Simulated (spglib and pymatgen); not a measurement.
# Zr$_{5}$In$_{3}$Cu: a form to analyse

```
Zr5In3Cu
1.0
    8.83926     0.00000     0.00000
   -4.41963     7.65502     0.00000
    0.00000     0.00000     5.97542
Zr In Cu
10 6 2
Cartesian
  6.45390   0.00000   4.48156
  2.38536   0.00000   1.49385
  3.22695   5.58924   1.49385
  1.19268   2.06578   4.48156
 -3.22695   5.58924   4.48156
 -1.19268   2.06578   1.49385
  0.00000   5.10335   0.00000
  4.41963   2.55167   0.00000
  4.41963   2.55167   2.98771
  0.00000   5.10335   2.98771
  3.34239   0.00000   4.48156
  5.49687   0.00000   1.49385
  1.67119   2.89459   1.49385
  2.74844   4.76043   4.48156
 -1.67119   2.89459   4.48156
 -2.74844   4.76043   1.49385
  0.00000   0.00000   0.00000
  0.00000   0.00000   2.98771
```

### Question
Give the reciprocal lattice vectors (with 2π) and the volume of the Brillouin zone.

### Answer
rows in 1/Å:
```
0.7108  0.4104  0.0000
0.0000  0.8208  0.0000
0.0000  0.0000  1.0515
```

Zone volume 0.6135 Å⁻³.

### Question
Reduce the Γ-centred 6×6×6 Monkhorst–Pack mesh by symmetry and time reversal: how many points are left?

### Answer
28 of 216.

Structure: Materials Project mp-1189765, relaxed with DFT. (spglib and pymatgen; tolerance 0.01 Å.)
